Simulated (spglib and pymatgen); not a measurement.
Space group P2₁/c (No. 14); a = 4.5613 Å, b = 7.2063 Å, c = 9.2980 Å, α = 90.00°, β = 90.08°, γ = 90.00°

```json
[
 {"atom": "Lu", "site": "4e", "symmetry": "1", "x": "0.0019", "y": "0.6021", "z": "0.1640"},
 {"atom": "Cu", "site": "2a", "symmetry": "-1", "x": "0.0000", "y": "0.0000", "z": "0.0000"},
 {"atom": "B", "site": "4e", "symmetry": "1", "x": "0.4613", "y": "0.2704", "z": "0.0786"},
 {"atom": "B", "site": "4e", "symmetry": "1", "x": "0.5289", "y": "0.4024", "z": "0.3355"},
 {"atom": "O", "site": "4e", "symmetry": "1", "x": "0.3220", "y": "0.0898", "z": "0.1389"},
 {"atom": "O", "site": "4e", "symmetry": "1", "x": "0.2268", "y": "0.3912", "z": "0.0398"},
 {"atom": "O", "site": "4e", "symmetry": "1", "x": "0.2125", "y": "0.4104", "z": "0.3314"},
 {"atom": "O", "site": "4e", "symmetry": "1", "x": "0.6612", "y": "0.3381", "z": "0.1964"},
 {"atom": "O", "site": "4e", "symmetry": "1", "x": "0.3572", "y": "0.7758", "z": "0.0507"}
]
```

Problem. List the strongest reflections for Cu Kα1 radiation (λ = 1.54056 Å).

Solution. Simulated powder pattern, Cu Kα1, λ = 1.54056 Å (kinematic, ideal powder, no thermal factors, no anomalous dispersion; the 30 strongest lines at most, above 1 %, up to 2θ = 90°):

| 2θ (°) | I/Imax (%) | hkl |
|---|---|---|
| 15.54 | 10 | (011) |
| 19.44 | 100 | (100) |
| 22.74 | 35 | (012) |
| 24.69 | 11 | (020) |
| 25.00 | 8.6 | (111) |
| 26.51 | 44 | (021) |
| 30.08 | 27 | (-1 1 2) |
| 30.11 | 22 | (112) |
| 31.39 | 45 | (013) |
| 31.62 | 23 | (120) |
| 33.08 | 45 | (-1 2 1) |
| 33.10 | 45 | (121) |
| 37.17 | 44 | (-1 1 3)+(-1 2 2) |
| 37.22 | 48 | (113) |
| 39.48 | 19 | (200) |
| 42.32 | 20 | (032) |
| 45.51 | 9.7 | (-1 1 4) |
| 46.96 | 19 | (-1 3 2) |
| 46.98 | 14 | (132) |
| 48.17 | 17 | (-2 2 1) |
| 48.20 | 16 | (221) |
| 51.25 | 20 | (-2 1 3) |
| 51.32 | 22 | (213) |
| 54.92 | 13 | (034) |
| 55.57 | 13 | (025) |
| 59.23 | 9.2 | (-2 3 2) |
| 59.27 | 11 | (232) |
| 59.42 | 9.6 | (-1 2 5) |
| 59.61 | 9.9 | (006) |
| 60.88 | 8.6 | (300) |

The structure is the DFT-relaxed one (GGA, GGA+U or r2SCAN) of Materials Project entry mp-17268. Analysis: spglib and pymatgen, 0.01 Å.
